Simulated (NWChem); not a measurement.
Isomers of C2H4O3Si, each optimised at B3LYP/6-31G* with NWChem, gas phase unless a solvent is named. Flexible species stand in one conformer each, which need not be the lowest. Pople sets run with spherical d functions. Relative energies count from the lowest isomer at each level and are electronic, without zero-point energy, on those geometries.

A: O[Si]1(O)C=CO1
B: [SiH2]1OC(O1)C=O
C: C[SiH]1OC(=O)O1
D: O=C1C[Si@H](O)O1

Task: Rank them by relative energy, M06-2X/def2-SVP (kcal/mol), lowest first.

Result: A (0.0), C (3.0), D (5.8), B (48.4)
